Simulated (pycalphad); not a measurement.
Source of the numbers: pycalphad with the COST 507 light-alloy database (1999); pressure 1 atm. The data set is of 1999 and partly superseded. Diffusion is slow at the low end, where real alloys seldom reach equilibrium.

How does the equilibrium phase assembly of Al-91.53Cu (wt.%) change on cooling from 2050 K to 530 K?


```tsv
T (K)	phases above	phases below
1311.4	liquid	fcc + liquid
1309.3	fcc + liquid	bcc + fcc
1105.4	bcc + fcc	fcc
607.7	fcc	fcc + GAMMA_D83
```
Changes were sought between steps of 40 K, so a narrower field can be missed.

Database names, with the compositions (at.%) that they take in these runs: GAMMA_D83: Cu 69 Al 31.
